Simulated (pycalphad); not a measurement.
## Phase fractions of Al-1.909Cr (wt.%)

Computed with pycalphad from the COST 507 light-alloy database (1999), at 1 atm. These are 1990s assessments: newer ones move some temperatures and phases. Amounts are mole fractions of atoms. Kinetics are ignored, which matters at the lower temperatures.

```json
[
 {"T (°C)": "777", "liquid": "1.000", "AL13CR2": "-", "fcc": "-"},
 {"T (°C)": "727", "liquid": "0.959", "AL13CR2": "0.041", "fcc": "-"},
 {"T (°C)": "677", "liquid": "0.939", "AL13CR2": "0.061", "fcc": "-"},
 {"T (°C)": "627", "liquid": "-", "AL13CR2": "0.056", "fcc": "0.944"},
 {"T (°C)": "577", "liquid": "-", "AL13CR2": "0.062", "fcc": "0.938"},
 {"T (°C)": "527", "liquid": "-", "AL13CR2": "0.067", "fcc": "0.933"},
 {"T (°C)": "477", "liquid": "-", "AL13CR2": "0.070", "fcc": "0.930"},
 {"T (°C)": "427", "liquid": "-", "AL13CR2": "0.072", "fcc": "0.928"},
 {"T (°C)": "377", "liquid": "-", "AL13CR2": "0.073", "fcc": "0.927"},
 {"T (°C)": "327", "liquid": "-", "AL13CR2": "0.074", "fcc": "0.926"},
 {"T (°C)": "277", "liquid": "-", "AL13CR2": "0.075", "fcc": "0.925"},
 {"T (°C)": "227", "liquid": "-", "AL13CR2": "0.075", "fcc": "0.925"}
]
```

Database names, with the compositions (at.%) that they take in these runs: AL13CR2: Al 87 Cr 13.
